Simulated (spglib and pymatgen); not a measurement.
Simulated powder pattern, Cu Kα1, λ = 1.54056 Å (kinematic, ideal powder, no thermal factors, no anomalous dispersion; the 14 strongest lines at most, above 1 %, up to 2θ = 90°):

```
2θ (°)  I/Imax (%)
------  ----------
13.64           17
21.88           16
25.86           23
25.87           40
35.40           18
38.36           25
40.89          100
40.92           59
41.74           55
47.83           62
47.85           37
57.98           15
70.56           19
71.11           18
```

Question: Which structure gives this pattern?
A. Ti2Si6Mo, C222 (No. 21), a = 4.6866 Å, b = 8.1235 Å, c = 6.4861 Å, α = β = γ = 90.00°
B. Er2Ti3Si4, P4₁2₁2 (No. 92), a = b = 7.0113 Å, c = 12.8641 Å, α = β = γ = 90.00°
C. Ti2Si6W, C222 (No. 21), a = 4.6886 Å, b = 8.1155 Å, c = 6.4840 Å, α = β = γ = 90.00°
D. Ti2Cr3Si, P6₃/mmc (No. 194), a = b = 4.7987 Å, c = 8.0515 Å, α = β = 90.00°, γ = 120.00°

Answer: A, Ti2Si6Mo, C222 (No. 21), a = 4.6866 Å, b = 8.1235 Å, c = 6.4861 Å, α = β = γ = 90.00°

Other candidates: Ti2Si6W, DFT-relaxed, Materials Project mp-1217077; Ti2Cr3Si, DFT-relaxed, Materials Project mp-1217151; Er2Ti3Si4, DFT-relaxed, Materials Project mp-510085.

Coordinates from mp-1217079 of the Materials Project (computed, not measured). Analysis: spglib and pymatgen, 0.01 Å.
